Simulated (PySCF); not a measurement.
Gas-phase reaction: 6 WOCl₄ → W₂O₆ + 4 WCl₆

Energies from PySCF, thermal terms from the rigid-rotor harmonic-oscillator model, ideal gas at 1 bar. † marks an energy on the PBE0/def2-TZVP geometry and frequencies; other levels use their own. MP2 freezes the core. All species are closed-shell singlets. W: scalar-relativistic def2 core potential, no spin-orbit coupling. W₂O₆: computed as isolated molecules; such fragments, hydroxides, amides, oligomers or adducts are transient or little studied in the gas. MP2 isn't extrapolated to the basis-set limit; its ΔH°(298 K) is 555.6 kJ in def2-SVP and 569.5 kJ in def2-TZVPP. The harmonic model lacks anharmonicity and excited electronic states, which grow with temperature; levels with a mode under 35 cm⁻¹ are left out. Soft modes under 120 cm⁻¹ make the harmonic entropy rough for WOCl₄, W₂O₆, WCl₆.

```json
[
 {"level": "BLYP/def2-TZVP†", "ΔE electronic, kJ": "479", "ΔH°(298 K), kJ": "480", "ΔS°(298 K), J/K": "-259", "ΔG°(2000 K), kJ": "958"},
 {"level": "MP2/def2-SVP†", "ΔE electronic, kJ": "554", "ΔH°(298 K), kJ": "556", "ΔS°(298 K), J/K": "-259", "ΔG°(2000 K), kJ": "1034"},
 {"level": "PBE/def2-SVP", "ΔE electronic, kJ": "422", "ΔH°(298 K), kJ": "424", "ΔS°(298 K), J/K": "-264", "ΔG°(2000 K), kJ": "913"},
 {"level": "PBE0/def2-QZVP†", "ΔE electronic, kJ": "494", "ΔH°(298 K), kJ": "495", "ΔS°(298 K), J/K": "-259", "ΔG°(2000 K), kJ": "973"},
 {"level": "PBE0/def2-TZVP", "ΔE electronic, kJ": "499", "ΔH°(298 K), kJ": "500", "ΔS°(298 K), J/K": "-259", "ΔG°(2000 K), kJ": "978"},
 {"level": "r2SCAN/def2-TZVP†", "ΔE electronic, kJ": "439", "ΔH°(298 K), kJ": "441", "ΔS°(298 K), J/K": "-259", "ΔG°(2000 K), kJ": "919"},
 {"level": "LDA/def2-TZVP†", "ΔE electronic, kJ": "339", "ΔH°(298 K), kJ": "341", "ΔS°(298 K), J/K": "-259", "ΔG°(2000 K), kJ": "819"}
]
```
ΔH° is lowest at LDA/def2-TZVP† and highest at MP2/def2-SVP†. No reference value is set beside these.
